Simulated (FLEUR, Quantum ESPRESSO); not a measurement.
A Quantum ESPRESSO input for a self-consistent single point of Na3Ca (P1, 4 atoms in the cell) (DFT, LDA (PZ), plane waves, GBRV 1.5 ultrasoft (LDA) pseudopotentials):

```fortran
&control
   calculation = 'scf'
   prefix = 'scf'
   outdir = './out'
   pseudo_dir = './'
   tprnfor = .true.
   tstress = .true.
/
&system
   ibrav = 0
   nat = 4
   ntyp = 2
   ecutwfc = 40
   ecutrho = 200
   occupations = 'smearing'
   smearing = 'gauss'
   degauss = 0.019992
/
&electrons
   conv_thr = 1e-10
   mixing_beta = 0.7
/
ATOMIC_SPECIES
Na    22.9898  na_lda_v1.5.uspp.F.UPF
Ca    40.0780  ca_lda_v1.uspp.F.UPF
ATOMIC_POSITIONS crystal
Na    0.004515000    0.497508000    0.499358000
Na    0.499383000    0.004205000    0.504374000
Na    0.496628000    0.496672000   -0.005559000
Ca   -0.000526000    0.001615000    0.001826000
K_POINTS automatic
4 4 4  0 0 0
CELL_PARAMETERS angstrom
   5.247537000     0.000000000     0.000000000
   0.000000000     5.247537000     0.000000000
   0.000000000     0.000000000     5.247537000
```

Give the FLEUR input for the same structure, mesh, smearing and functional.

This is the input that was run; spellings and numerical settings could be chosen otherwise.

Input of the input generator:

```
scf Na3Ca
&input film=f /
9.9164077588 0.0000000000 0.0000000000
0.0000000000 9.9164077588 0.0000000000
0.0000000000 0.0000000000 9.9164077588
1.0
1.0 1.0 1.0

4
11 0.0045150000 0.4975080000 0.4993580000
11 0.4993830000 0.0042050000 0.5043740000
11 0.4966280000 0.4966720000 -0.0055590000
20 -0.0005260000 0.0016150000 0.0018260000

&comp jspins=1 /
&exco xctyp='vwn' /
&kpt div1=4 div2=4 div3=4 gamma=t /
&end /
```

```xml
<?xml version="1.0" encoding="UTF-8" standalone="no"?>
<fleurInput fleurInputVersion="0.39">
   <comment>
      scf Na3Ca                                                                                           
   </comment>
   <calculationSetup>
      <cutoffs Kmax="3.8" Gmax="11.4" GmaxXC="11.4" numbands="0"/>
      <scfLoop itmax="60" minDistance="0.00001" maxIterBroyd="40" imix="Anderson" alpha="0.05" precondParam="0.0" spinf="2.0"/>
      <coreElectrons ctail="T" frcor="F" kcrel="0" coretail_lmax="0"/>
      <xcFunctional name="vwn" relativisticCorrections="F"/>
      <magnetism jspins="1"/>
      <soc l_soc="F" theta="0.0" phi="0.0" spav="F"/>
      <expertModes spex="0" secvar="F"/>
      <geometryOptimization l_f="T" forcealpha="1.0" forcemix="BFGS" epsdisp="0.00001" epsforce="0.00001"/>
      <ldaU l_linMix="F" mixParam="0.05" spinf="1.0"/>
   </calculationSetup>
   <cell>
      <bzIntegration valenceElectrons="37.0" mode="gauss" fermiSmearingEnergy="0.00999582">
         <kPointListSelection listName="default-1"/>
         <!-- k-points included here -->
         <xi:include xmlns:xi="http://www.w3.org/2001/XInclude" href="kpts.xml"> </xi:include>
      </bzIntegration>
      <!-- symmetry operations included here -->
      <xi:include xmlns:xi="http://www.w3.org/2001/XInclude" href="sym.xml"> </xi:include>
      <bulkLattice scale="1.0">
         <bravaisMatrix>
            <row-1>    9.9164077588000001     0.0000000000000000     0.0000000000000000</row-1>
            <row-2>    0.0000000000000000     9.9164077588000001     0.0000000000000000</row-2>
            <row-3>    0.0000000000000000     0.0000000000000000     9.9164077588000001</row-3>
         </bravaisMatrix>
      </bulkLattice>
   </cell>
   <atomSpecies>
      <species name="Sodium (Na)" element="Na" atomicNumber="11">
         <mtSphere radius="2.68" gridPoints="925" logIncrement="0.012"/>
         <atomicCutoffs lmax="10" lnonsphr="8"/>
         <electronConfig flipSpins="F">
            <coreConfig>(1s1/2)</coreConfig>
            <valenceConfig>(2s1/2) (2p1/2) (2p3/2) (3s1/2)</valenceConfig>
            <stateOccupation state="(3s1/2)" spinUp="0.5" spinDown="0.5"/>
         </electronConfig>
         <energyParameters s="3" p="3" d="3" f="4"/>
         <lo type="SCLO" l="0" n="2" eDeriv="0"/>
         <lo type="SCLO" l="1" n="2" eDeriv="0"/>
      </species>
      <species name="Calcium (Ca)" element="Ca" atomicNumber="20">
         <mtSphere radius="2.68" gridPoints="925" logIncrement="0.013"/>
         <atomicCutoffs lmax="10" lnonsphr="8"/>
         <electronConfig flipSpins="F">
            <coreConfig>(1s1/2) (2s1/2) (2p1/2) (2p3/2)</coreConfig>
            <valenceConfig>(3s1/2) (3p1/2) (3p3/2) (4s1/2)</valenceConfig>
         </electronConfig>
         <energyParameters s="4" p="4" d="3" f="4"/>
         <lo type="SCLO" l="0" n="3" eDeriv="0"/>
         <lo type="SCLO" l="1" n="3" eDeriv="0"/>
      </species>
   </atomSpecies>
   <atomGroups>
      <atomGroup species="Sodium (Na)">
         <relPos label="                   1">.0045150000 .4975080000 .4993580000</relPos>
         <force calculate="T" relaxXYZ="TTT"/>
      </atomGroup>
      <atomGroup species="Sodium (Na)">
         <relPos label="                   2">.4993830000 .0042050000 -.4956260000</relPos>
         <force calculate="T" relaxXYZ="TTT"/>
      </atomGroup>
      <atomGroup species="Sodium (Na)">
         <relPos label="                   3">.4966280000 .4966720000 -.0055590000</relPos>
         <force calculate="T" relaxXYZ="TTT"/>
      </atomGroup>
      <atomGroup species="Calcium (Ca)">
         <relPos label="                   4">-.0005260000 .0016150000 .0018260000</relPos>
         <force calculate="T" relaxXYZ="TTT"/>
      </atomGroup>
   </atomGroups>
   <output dos="F" band="F" slice="F">
      <checks vchk="F" cdinf="F"/>
      <bandDOS minEnergy="-.5*Htr" maxEnergy="0.5*Htr" sigma="0.015" storeEVData="T"/>
      <vacuumDOS vacdos="F" integ="F" star="F" nstars="0" locx1="0.0" locy1="0.0" locx2="0.0" locy2="0.0" nstm="0" tworkf="0.0"/>
      <unfoldingBand unfoldBand="F" supercellX="1" supercellY="1" supercellZ="1"/>
      <plotting iplot="0" polar="F">
         <plot TwoD="T" vec1="  1.0  0.0  0.0" vec2="  0.0  1.0  0.0" vec3="  0.0  0.0  1.0" zero="  0.0  0.0  0.0" file="plot"/>
      </plotting>
      <chargeDensitySlicing numkpt="0" minEigenval="0.0" maxEigenval="0.0" nnne="0" pallst="F"/>
      <specialOutput eonly="F"/>
      <magneticCircularDichroism mcd="F" energyLo="-10.0" energyUp="0.0"/>
   </output>
  <!-- We include the file relax.xml here to enable relaxations (see documentation) -->
  <xi:include xmlns:xi="http://www.w3.org/2001/XInclude" href="relax.xml"> <xi:fallback/> </xi:include>
</fleurInput>
```

Basis, cutoffs, solver keys and any potentials are the target program's own. This input uses DFT, LDA (Vosko-Wilk-Nusair), all-electron FLAPW (FLEUR), scalar-relativistic valence. LDA parametrisations can differ slightly between programs.

The starting cell comes from a database of computed structures (which also holds hypothetical and non-ambient phases and stackings), without a prior relaxation at this level. Its atoms were displaced at random from the sites of space group no. 221. For this run, on top of that: lattice scaled by 0.98.
